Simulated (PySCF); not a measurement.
Gas-phase reaction: BH + H₂ + 2 BCl₃ ⇌ 3 BHCl₂

Energies from PySCF, thermal terms from the rigid-rotor harmonic-oscillator model, ideal gas at 1 bar. † marks an energy on the PBE0/def2-TZVP geometry and frequencies; other levels use their own. MP2 and CCSD(T) freeze the core. 6-31G* has spherical d functions here. All species are closed-shell singlets. MP2 isn't extrapolated to the basis-set limit. CCSD(T) isn't extrapolated to the basis-set limit.

```json
[
 {"level": "BLYP/def2-TZVP†", "ΔH°(298 K), kJ": "[?]"},
 {"level": "CCSD(T)/def2-SVP†", "ΔH°(298 K), kJ": "-382"},
 {"level": "CCSD(T)/def2-TZVPP†", "ΔH°(298 K), kJ": "[?]"},
 {"level": "HF/6-31G*", "ΔH°(298 K), kJ": "[?]"},
 {"level": "HF/def2-TZVP†", "ΔH°(298 K), kJ": "-387"},
 {"level": "M06-2X/def2-TZVP†", "ΔH°(298 K), kJ": "-401"},
 {"level": "MP2/def2-TZVPP†", "ΔH°(298 K), kJ": "-400"},
 {"level": "PBE/def2-TZVP†", "ΔH°(298 K), kJ": "-416"},
 {"level": "r2SCAN/def2-TZVP†", "ΔH°(298 K), kJ": "[?]"},
 {"level": "LDA/def2-TZVP†", "ΔH°(298 K), kJ": "-450"},
 {"level": "ωB97X-V/def2-TZVP†", "ΔH°(298 K), kJ": "-404"}
]
```

Q: Some entries are withheld; supply them.

A: 
- BLYP/def2-TZVP†, ΔH°(298 K), kJ: -400
- CCSD(T)/def2-TZVPP†, ΔH°(298 K), kJ: -378
- HF/6-31G*, ΔH°(298 K), kJ: -407
- r2SCAN/def2-TZVP†, ΔH°(298 K), kJ: -420
